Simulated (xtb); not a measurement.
xtb input:

```bash
xtb mol.xyz --gfn 2 --ohess tight --chrg -1 --uhf 0
```
mol.xyz:
```
3

Al     0.54072761     0.09743266     0.14767251
H     -0.04005952    -1.37464854    -0.00612012
H     -0.47636972     1.21474909    -0.19430073
```

### Question
Which total energy does the run end on?

### Answer
-2.17748 Eh (GFN2-xTB).
